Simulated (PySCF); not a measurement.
Gas-phase reaction: BHF2 + HF ⇌ BH2F + 2 F

Energies from PySCF, thermal terms from the rigid-rotor harmonic-oscillator model, ideal gas at 1 bar. † marks an energy on the PBE0/def2-TZVP geometry and frequencies; other levels use their own. 6-31G* has spherical d functions here. Open shells (unrestricted): F (multiplicity 2); the rest are closed-shell singlets. Spin-orbit splitting is ignored; it lowers the true energy and changes the entropy of F. B3LYP is the form with VWN-RPA correlation. BH2F: computed as isolated molecules; such fragments, hydroxides, amides, oligomers or adducts are transient or little studied in the gas.

```tsv
level	ΔH°(298 K), kJ
B3LYP/6-31G*	?
HF/6-31G*	?
HF/def2-TZVP†	584
M06-2X/def2-TZVP†	?
PBE/def2-SVP	872
PBE0/def2-QZVP†	837
PBE0/def2-SVP†	825
PBE0/def2-TZVP	?
LDA/def2-TZVP†	1014
```

Fill in the missing entries.


- B3LYP/6-31G*, ΔH°(298 K), kJ: 795
- HF/6-31G*, ΔH°(298 K), kJ: 548
- M06-2X/def2-TZVP†, ΔH°(298 K), kJ: 847
- PBE0/def2-TZVP, ΔH°(298 K), kJ: 829
